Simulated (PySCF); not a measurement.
Gas-phase reaction: SiH2 + SiH4 + 4 SiF3 → 6 SiHF2

Energies from PySCF, thermal terms from the rigid-rotor harmonic-oscillator model, ideal gas at 1 bar. † marks an energy on the PBE0/def2-TZVP geometry and frequencies; other levels use their own. MP2 freezes the core. 6-31G* has spherical d functions here. Open shells (unrestricted): SiF3 (multiplicity 2), SiHF2 (multiplicity 2); the rest are closed-shell singlets. B3LYP is the form with VWN-RPA correlation. SiHF2: computed as isolated molecules; such fragments, hydroxides, amides, oligomers or adducts are transient or little studied in the gas. MP2 isn't extrapolated to the basis-set limit.

B3LYP/6-31G* gives ΔH°(298 K) = 149 kJ.

Q: What do BLYP/def2-TZVP†, MP2/def2-SVP†, M06-2X/def2-TZVP† give?

A: BLYP/def2-TZVP†: 119 kJ; MP2/def2-SVP†: 149 kJ; M06-2X/def2-TZVP†: 149 kJ. For scale, ΔH°(298 K) is 149 kJ at this level, 159 kJ at ωB97M-V/def2-TZVP†, and runs from -35 to 166 kJ over the 20 levels computed († marks an energy on the PBE0/def2-TZVP geometry).
